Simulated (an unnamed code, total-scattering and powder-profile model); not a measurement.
# What differs between two samples of BaLiBr3?

Space group Pm-3m (no. 221), a = 5.2090 Å.

| site | atom | x | y | z |
| --- | --- | --- | --- | --- |
| 1a | Ba | 0 | 0 | 0 |
| 3c | Br | 1/2 | 0 | 1/2 |
| 1b | Li | 1/2 | 1/2 | 1/2 |

The structure is made up (other elements in a known structure type) and was relaxed with DFT (PBE) in that symmetry; it need not be stable.

Simulated profile: kinematic lines, pseudo-Voigt shape with a Gaussian part from the instrument and a Lorentzian part 0.9λ/(D cos θ) + 4ε tan θ from the sample; no absorption or asymmetry.

Set-up: Cu Kα1+Kα2 X-rays, λ = 1.5406 Å (Kα1); 10° to 85° in steps of 0.01°; instrument width H² = U tan²θ + V tan θ + W with U = 0.0288, V = -0.00549, W = 0.0112 deg²; strongest peak 10000 counts, Poisson noise, background 1 % of it at low angle.

Reference scan (large, strain-free, randomly oriented crystallites), peaks as picked:

```
2θ (°)  height  FWHM (°)
17.025     4.6     0.120
24.158     6.0     0.135
29.695   100.0     0.145
34.413    49.4     0.157
38.633     2.0     0.168
42.479     2.1     0.197
49.455    28.1     0.202
52.697     0.8     0.172
55.783     0.8     0.203
58.748    27.8     0.155
61.635     8.1     0.160
67.196     0.9     0.161
72.529     3.3     0.163
80.267     8.4     0.176
80.508     4.3     0.090
82.801     8.1     0.176
83.057     4.2     0.079
```

Second sample, same set-up:

```tsv
2θ (°)	height	FWHM (°)
17.039	3.9	0.444
24.155	5.7	0.433
29.706	100.0	0.458
34.432	51.8	0.465
38.639	2.2	0.435
42.476	2.4	0.475
49.498	32.0	0.516
52.737	1.1	0.467
55.837	1.2	0.448
58.787	32.5	0.557
61.686	9.8	0.526
67.222	1.0	0.546
72.595	4.0	0.644
80.333	10.2	0.682
82.867	9.8	0.651
```

Picked widths are read at half the prominence, so those of peaks with close neighbours or at the end of the range are artefacts.

With this source every line has a Kα2 partner of half the height 0.285° tan θ higher; where the pair is resolved both are picked and the widths read narrow. Widths of the Kα1 components of isolated lines, as a doublet fit would give them without noise (reference, second sample): 100 0.105° and 0.429°, 110 0.106° and 0.434°, 111 0.108° and 0.439°, 200 0.111° and 0.445°, 210 0.113° and 0.451°, 211 0.116° and 0.457°, 220 0.122° and 0.470°, 311 0.131° and 0.492°, 222 0.135° and 0.500°, 400 0.151° and 0.537°, 331 0.164° and 0.569°, 420 0.170° and 0.581°.

**Question.** What is different about the second sample, and by how much?

The peaks are wider. Take the Kα1 widths H, against H₀ of the reference:

| hkl | 2θ (°) | H (°) | H₀ (°) | β cos θ (10⁻³) | 4 sin θ |
| --- | --- | --- | --- | --- | --- |
| 100 | 17.01 | 0.429 | 0.105 | 6.954 | 0.592 |
| 110 | 24.14 | 0.434 | 0.106 | 6.954 | 0.837 |
| 111 | 29.68 | 0.439 | 0.108 | 6.954 | 1.025 |
| 200 | 34.41 | 0.445 | 0.111 | 6.955 | 1.183 |
| 210 | 38.62 | 0.451 | 0.113 | 6.955 | 1.323 |
| 211 | 42.47 | 0.457 | 0.116 | 6.955 | 1.449 |
| 220 | 49.45 | 0.470 | 0.122 | 6.956 | 1.673 |
| 311 | 58.74 | 0.492 | 0.131 | 6.957 | 1.962 |
| 222 | 61.63 | 0.500 | 0.135 | 6.958 | 2.049 |
| 400 | 72.53 | 0.537 | 0.151 | 6.961 | 2.366 |
| 331 | 80.27 | 0.569 | 0.164 | 6.963 | 2.578 |
| 420 | 82.80 | 0.581 | 0.170 | 6.964 | 2.645 |

With β = H − H₀²/H in radians, a Williamson–Hall line β cos θ = 0.9λ/D + 4ε sin θ has intercept 6.949×10⁻³ and slope 0.005×10⁻³, so D ≈ 20 nm and no strain shows.

The simulation used crystallites of 20 nm.

The run (unnamed code, cell relaxation, PBE, BaLiBr3, 5 atoms, k-mesh 5×5×5, cutoff 420 eV) took 3.1 s on 4 threads of Arm Neoverse N1, shared host.

[Logs are printed without paths, hosts, clocks, repeated set-up lines and the standing remarks that a program may print on its own settings, such as how far it seeks lower states.]

[A formula made up here can match a known compound.]
